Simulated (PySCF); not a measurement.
Calculation: B3LYP-D3(BJ)/def2-TZVP // PBE-D3(BJ)/def2-SVP run with PySCF 2.14.0. Isolated molecules, 0 K electronic values unless said otherwise. One relaxed conformer stands for a flexible species; it need not be the lowest. B3LYP has the VWN-RPA correlation part, as in Gaussian. 

Reference species: [Zr(OH)3(NH2)] (neutral, multiplicity 1).

```yaml
charge on the central atom (Mulliken): 1.77 e
HOMO–LUMO gap: 6.36 eV
coordination_number: 4
HOMO: -6.73 eV
```

Changed species: [Zr(OH)2(NH2)2] (2 of 4 OH replaced by NH2; the reference has 1 of 4 OH replaced by NH2).

Q: What does the change do to the charge on the central atom (Mulliken), HOMO–LUMO gap, coordination number and HOMO?

A: the charge on the central atom (Mulliken) drops by 0.03 e, to 1.74 e; the HOMO–LUMO gap falls by 0.26 eV, to 6.10 eV; the coordination number stays essentially unchanged; the HOMO rises by 0.26 eV, to -6.47 eV.
